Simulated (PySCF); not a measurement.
Ge₂H₅, SMILES [GeH3][GeH2], multiplicity 2.

The structure is a stationary point at TPSSh-D3(BJ)/def2-TZVP. The isomer is the one that the SMILES or the coordinates give; other isomers of the formula were not compared.

Method: r2SCAN/def2-TZVPD in PySCF.

Computed frontier levels, dipole moment and polarisability:
```json
{
  "α spin, highest occupied and lowest empty level": "-5.49 and -0.45 eV",
  "β spin, highest occupied and lowest empty level": "-7.51 and -3.40 eV",
  "dipole_moment": "0.15 D",
  "quadrupole, principal values (traceless, Buckingham form, about the centre of nuclear charge)": "-0.34, -0.09, 0.44 D·Å",
  "mean_static_polarisability": "72.7 bohr³ (10.78 Å³)",
  "polarisability_principal_values": "62.5, 64.4, 91.3 bohr³",
  "⟨S²⟩": "0.755 (pure state 0.75)"
}
```
